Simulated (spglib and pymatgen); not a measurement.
Space group P4/mbm (No. 127); a = b = 8.3495 Å, c = 5.0014 Å, α = β = γ = 90.00°

| atom | site | symmetry | x | y | z |
|---|---|---|---|---|---|
| Sr | 4g | m.2m | 0.1729 | 0.3271 | 0.0000 |
| Pb | 4h | m.2m | 0.3713 | 0.1287 | 0.5000 |
| Pb | 2b | 4/m.. | 0.5000 | 0.5000 | 0.5000 |

In the conventional cell, repeated periodically, the Pb atom at (0.3713, 0.1287, 0.5000) of the first cell is replaced by Sc; no atom relaxes.

### Question
Give the symmetry of the changed crystal and its independent sites.

### Answer
Orthorhombic, point group mm2 (order 4, from 16), Pearson symbol oS20. Sites in one of the equivalent settings:

Space group Amm2 (No. 38); a = 5.001 Å, b = c = 11.808 Å, α = β = γ = 90.00°

```csv
atom,site,symmetry,x,y,z
Sr,4d,m..,0.0000,0.1729,0.0000
Sr,2a,mm2,0.0000,0.0000,0.3271
Sr,2a,mm2,0.0000,0.0000,0.6729
Pb,4e,m..,0.5000,0.1287,0.5000
Sc,2b,mm2,0.5000,0.5000,0.3713
Pb,2b,mm2,0.5000,0.5000,0.6287
Pb,4e,m..,0.5000,0.2500,0.2500
```

The structure is the DFT-relaxed one (GGA, GGA+U or r2SCAN) of Materials Project entry mp-669913. By spglib and pymatgen, symprec 0.01 Å.
